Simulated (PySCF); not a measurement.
disilene anion (H4Si2), SMILES [SiH2]=[SiH2] (connectivity only; charge and spin as stated), charge -1, multiplicity 2. Geometry optimised at PBE0-D3(BJ)/def2-TZVPD. The multiplicity is an assumed one; other spin states were not compared.

Level of theory: PBE0-D3(BJ)/def2-TZVPD (PySCF).

Harmonic wavenumbers (cm⁻¹): 199, 325, 415, 455, 651, 671, 917, 923, 2011, 2014, 2021, 2030. Rotational constants (GHz): 61.08, 5.677, 5.516; symmetry number 2.

Q: Work out the zero-point energy and the ideal-gas rigid-rotor harmonic-oscillator thermochemistry at 298.15 K and 1 atm.

A: ZPE = ½ Σ hcν = ½ × 12630 cm⁻¹ = 75.55 kJ/mol. H − E(el) = 90.37 kJ/mol. Entropy in J/(mol K): translation 159.85, rotation 88.99, vibration 25.52, spin 5.76, total 280.12. G − E(el) = 6.85 kJ/mol. Cp = 71.16 J/(mol K).
